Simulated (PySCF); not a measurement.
Gas-phase reaction: 3 AlClF + H2 + Cl ⇌ 2 AlHCl2 + AlF3

Computed with PySCF (xtb for GFN2) and rigid-rotor harmonic-oscillator thermochemistry at 1 bar. † marks an energy on the PBE0/def2-TZVP geometry and frequencies; other levels use their own. MP2 and CCSD(T) freeze the core. 6-31G* has spherical d functions here. Open shells (unrestricted): AlClF (multiplicity 2), Cl (multiplicity 2, electronic degeneracy 6); the rest are closed-shell singlets. GFN2 has no spin-polarisation term. Spin-orbit splitting is ignored; it lowers the true energy and changes the entropy of Cl. B3LYP is the form with VWN-RPA correlation. AlHCl2: computed as isolated molecules; such fragments, hydroxides, amides, oligomers or adducts are transient or little studied in the gas. MP2 isn't extrapolated to the basis-set limit; its ΔH°(298 K) is -753.9 kJ in def2-SVP and -760.0 kJ in def2-TZVPP. CCSD(T) isn't extrapolated to the basis-set limit; its ΔH°(298 K) is -748.7 kJ in def2-SVP and -752.2 kJ in def2-TZVPP. The harmonic model lacks anharmonicity and excited electronic states, which grow with temperature; levels with a mode under 35 cm⁻¹ are left out.

```
level               ΔE electronic, kJ  ΔH°(298 K), kJ  ΔS°(298 K), J/K  ΔG°(2500 K), kJ
------------------  -----------------  --------------  ---------------  ---------------
B3LYP/def2-TZVP†                 -722            -714             -294                7
CCSD(T)/def2-SVP†                -757            -749             -294              -28
GFN2-xTB                         -845            -834             -300             -100
HF/6-31G*                        -597            -587             -296              139
M06-2X/def2-TZVP†                -727            -718             -294                2
MP2/def2-SVP†                    -762            -754             -294              -34
MP2/def2-TZVPP†                  -769            -760             -294              -40
PBE/def2-SVP                     -737            -728             -294               -8
PBE0/def2-SVP†                   -752            -744             -294              -23
LDA/def2-TZVP†                   -803            -794             -294              -74
ωB97M-V/def2-TZVP†               -790            -781             -294              -61
```
ΔH° is lowest at GFN2-xTB and highest at HF/6-31G*. No reference value is set beside these.
